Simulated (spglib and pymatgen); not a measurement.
```
CELL_PARAMETERS angstrom
     -4.73430     4.90407     5.01204
      4.73430    -4.90407     5.01204
      4.73430     4.90407    -5.01204
ATOMIC_POSITIONS crystal
  Tb 0.02924 0.73493 0.29431
  Tb 0.97076 0.26507 0.70569
  Tb 0.44062 0.73493 0.70569
  Tb 0.55938 0.26507 0.29431
  Tb 0.67508 0.86458 0.18950
  Tb 0.32492 0.13542 0.81050
  Tb 0.67508 0.48558 0.81050
  Tb 0.32492 0.51442 0.18950
  Tb 0.18112 0.21400 0.39512
  Tb 0.81888 0.78600 0.60488
  Tb 0.81888 0.21400 0.03288
  Tb 0.18112 0.78600 0.96712
  Ni 0.64848 0.50000 0.14848
  Ni 0.35152 0.50000 0.85152
  Ni 0.87828 0.87828 0.00000
  Ni 0.12172 0.12172 0.00000
  Sn 0.00000 0.50000 0.50000
  Sn 0.50000 0.00000 0.50000
```

Problem. Compute the reciprocal basis b1, b2, b3 (a_i·b_j = 2π δ_ij).

Solution. rows in 1/Å:
```
0.0000  0.6406  0.6268
0.6636  0.0000  0.6268
0.6636  0.6406  0.0000
```

Zone volume 0.5329 Å⁻³.

Problem. How many irreducible k-points remain of a Γ-centred 6×6×6 mesh, with time reversal?

Solution. 46 of 216.

The structure is the DFT-relaxed one (GGA, GGA+U or r2SCAN) of Materials Project entry mp-1105993. Worked out with spglib and pymatgen to 0.01 Å.
